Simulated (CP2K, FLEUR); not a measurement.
A CP2K input for a self-consistent single point of Al₂Cu (P1, 3 atoms in the cell) (DFT LDA (Pade form), GPW, DZVP-MOLOPT-SR-GTH basis, GTH-PADE potentials (GTH_POTENTIALS)):

```
&GLOBAL
  PROJECT run
  RUN_TYPE ENERGY_FORCE
  PRINT_LEVEL MEDIUM
&END GLOBAL
&FORCE_EVAL
  METHOD Quickstep
  STRESS_TENSOR ANALYTICAL
  &DFT
    BASIS_SET_FILE_NAME BASIS_MOLOPT
    POTENTIAL_FILE_NAME GTH_POTENTIALS
    &QS
      METHOD GPW
      EPS_DEFAULT 1E-10
    &END QS
    &MGRID
      CUTOFF 600
      REL_CUTOFF 50
      NGRIDS 5
    &END MGRID
    &SCF
      SCF_GUESS ATOMIC
      EPS_SCF 1E-6
      MAX_SCF 100
      ADDED_MOS 4
      &DIAGONALIZATION
        ALGORITHM STANDARD
      &END DIAGONALIZATION
      &MIXING
        METHOD BROYDEN_MIXING
        ALPHA 0.2
        NBUFFER 12
        BETA 1
      &END MIXING
      &SMEAR ON
        METHOD GAUSSIAN
        SIGMA [eV] 0.1
      &END SMEAR
    &END SCF
    &KPOINTS
      SCHEME MACDONALD 7 7 10 0 0 0.05
    &END KPOINTS
    &XC
      &XC_FUNCTIONAL PADE
      &END XC_FUNCTIONAL
    &END XC
    &PRINT
      &MO
        EIGENVALUES T
        OCCUPATION_NUMBERS T
        NDIGITS 8
        FILENAME mo
        &EACH
          QS_SCF 0
        &END EACH
        ADD_LAST NUMERIC
      &END MO
      &MULLIKEN ON
      &END MULLIKEN
    &END PRINT
  &END DFT
  &SUBSYS
    &CELL
      A 4.10518000 0.00000000 0.00000000
      B 0.00000000 4.10518000 0.00000000
      C 0.00000000 0.00000000 2.89131000
      PERIODIC XYZ
    &END CELL
    &COORD
      SCALED
      Al       0.51385500     0.00099000     0.48324900
      Al      -0.02320300     0.52051200     0.50282100
      Cu       0.00934800    -0.02150200     0.01392900
    &END COORD
    &KIND Al
      BASIS_SET DZVP-MOLOPT-SR-GTH
      POTENTIAL GTH-PADE-q3
    &END KIND
    &KIND Cu
      BASIS_SET DZVP-MOLOPT-SR-GTH
      POTENTIAL GTH-PADE-q11
    &END KIND
  &END SUBSYS
  &PRINT
    &FORCES ON
    &END FORCES
    &STRESS_TENSOR ON
    &END STRESS_TENSOR
  &END PRINT
&END FORCE_EVAL
```

### Question
Write the same calculation as an input for FLEUR.

### Answer
This is the input that was run; spellings and numerical settings could be chosen otherwise.

Input of the input generator:

```
Al2Cu
&input film=f /
1.0000000000 0.0000000000 0.0000000000
0.0000000000 1.0000000000 0.0000000000
0.0000000000 0.0000000000 0.7043077283
7.7576658923
1.0 1.0 1.0

3
13 0.5138550000 0.0009900000 0.4832490000
13 -0.0232030000 0.5205120000 0.5028210000
29 0.0093480000 -0.0215020000 0.0139290000

&comp jspins=1 /
&exco xctyp='vwn' /
&kpt div1=7 div2=7 div3=10 gamma=t /
&end /
```

```xml
<?xml version="1.0" encoding="UTF-8" standalone="no"?>
<fleurInput fleurInputVersion="0.39">
   <comment>
      Al2Cu                                                                                               
   </comment>
   <calculationSetup>
      <cutoffs Kmax="4.0" Gmax="16.0" GmaxXC="16.0" numbands="0"/>
      <scfLoop itmax="60" minDistance="0.00001" maxIterBroyd="40" imix="Anderson" alpha="0.05" precondParam="0.0" spinf="2.0"/>
      <coreElectrons ctail="T" frcor="F" kcrel="0" coretail_lmax="0"/>
      <xcFunctional name="vwn" relativisticCorrections="F"/>
      <magnetism jspins="1"/>
      <soc l_soc="F" theta="0.0" phi="0.0" spav="F"/>
      <expertModes spex="0" secvar="F"/>
      <geometryOptimization l_f="T" forcealpha="1.0" forcemix="BFGS" epsdisp="0.00001" epsforce="0.00001"/>
      <ldaU l_linMix="F" mixParam="0.05" spinf="1.0"/>
   </calculationSetup>
   <cell>
      <bzIntegration valenceElectrons="17.0" mode="gauss" fermiSmearingEnergy="0.00367493">
         <kPointListSelection listName="default-1"/>
         <!-- k-points included here -->
         <xi:include xmlns:xi="http://www.w3.org/2001/XInclude" href="kpts.xml"> </xi:include>
      </bzIntegration>
      <!-- symmetry operations included here -->
      <xi:include xmlns:xi="http://www.w3.org/2001/XInclude" href="sym.xml"> </xi:include>
      <bulkLattice scale="1.0">
         <bravaisMatrix>
            <row-1>    7.7576658923000004     0.0000000000000000     0.0000000000000000</row-1>
            <row-2>    0.0000000000000000     7.7576658923000004     0.0000000000000000</row-2>
            <row-3>    0.0000000000000000     0.0000000000000000     5.4637840415162060</row-3>
         </bravaisMatrix>
      </bulkLattice>
   </cell>
   <atomSpecies>
      <species name="Aluminum (Al)" element="Al" atomicNumber="13">
         <mtSphere radius="1.60" gridPoints="565" logIncrement="0.02"/>
         <atomicCutoffs lmax="6" lnonsphr="4"/>
         <electronConfig flipSpins="F">
            <coreConfig>(1s1/2) (2s1/2) (2p1/2) (2p3/2)</coreConfig>
            <valenceConfig>(3s1/2) (3p1/2) (3p3/2)</valenceConfig>
            <stateOccupation state="(3p1/2)" spinUp="0.1666666666667" spinDown="0.1666666666667"/>
            <stateOccupation state="(3p3/2)" spinUp="0.3333333333333" spinDown="0.3333333333333"/>
         </electronConfig>
         <energyParameters s="3" p="3" d="3" f="4"/>
      </species>
      <species name="Copper (Cu)" element="Cu" atomicNumber="29">
         <mtSphere radius="2.47" gridPoints="869" logIncrement="0.014"/>
         <atomicCutoffs lmax="10" lnonsphr="8"/>
         <electronConfig flipSpins="F">
            <coreConfig>(1s1/2) (2s1/2) (2p1/2) (2p3/2) (3s1/2) (3p1/2) (3p3/2)</coreConfig>
            <valenceConfig>(4s1/2) (3d3/2) (3d5/2)</valenceConfig>
            <stateOccupation state="(4s1/2)" spinUp="0.5" spinDown="0.5"/>
         </electronConfig>
         <energyParameters s="4" p="4" d="3" f="4"/>
         <lo type="HELO" l="2" n="4" eDeriv="0"/>
      </species>
   </atomSpecies>
   <atomGroups>
      <atomGroup species="Aluminum (Al)">
         <relPos label="                   1">-.4861450000 .0009900000 .4832490000</relPos>
         <force calculate="T" relaxXYZ="TTT"/>
      </atomGroup>
      <atomGroup species="Aluminum (Al)">
         <relPos label="                   2">-.0232030000 -.4794880000 -.4971790000</relPos>
         <force calculate="T" relaxXYZ="TTT"/>
      </atomGroup>
      <atomGroup species="Copper (Cu)">
         <relPos label="                   3">.0093480000 -.0215020000 .0139290000</relPos>
         <force calculate="T" relaxXYZ="TTT"/>
      </atomGroup>
   </atomGroups>
   <output dos="F" band="F" slice="F">
      <checks vchk="F" cdinf="F"/>
      <bandDOS minEnergy="-.5*Htr" maxEnergy="0.5*Htr" sigma="0.015" storeEVData="T"/>
      <vacuumDOS vacdos="F" integ="F" star="F" nstars="0" locx1="0.0" locy1="0.0" locx2="0.0" locy2="0.0" nstm="0" tworkf="0.0"/>
      <unfoldingBand unfoldBand="F" supercellX="1" supercellY="1" supercellZ="1"/>
      <plotting iplot="0" polar="F">
         <plot TwoD="T" vec1="  1.0  0.0  0.0" vec2="  0.0  1.0  0.0" vec3="  0.0  0.0  1.0" zero="  0.0  0.0  0.0" file="plot"/>
      </plotting>
      <chargeDensitySlicing numkpt="0" minEigenval="0.0" maxEigenval="0.0" nnne="0" pallst="F"/>
      <specialOutput eonly="F"/>
      <magneticCircularDichroism mcd="F" energyLo="-10.0" energyUp="0.0"/>
   </output>
  <!-- We include the file relax.xml here to enable relaxations (see documentation) -->
  <xi:include xmlns:xi="http://www.w3.org/2001/XInclude" href="relax.xml"> <xi:fallback/> </xi:include>
</fleurInput>
```

Basis, cutoffs, solver keys and any potentials are the target program's own. This input uses DFT, LDA (Vosko-Wilk-Nusair), all-electron FLAPW (FLEUR), scalar-relativistic valence. LDA parametrisations can differ slightly between programs.

The starting cell comes from a database of computed structures (which also holds hypothetical and non-ambient phases and stackings), without a prior relaxation at this level. Its atoms were displaced at random from the sites of space group no. 123.
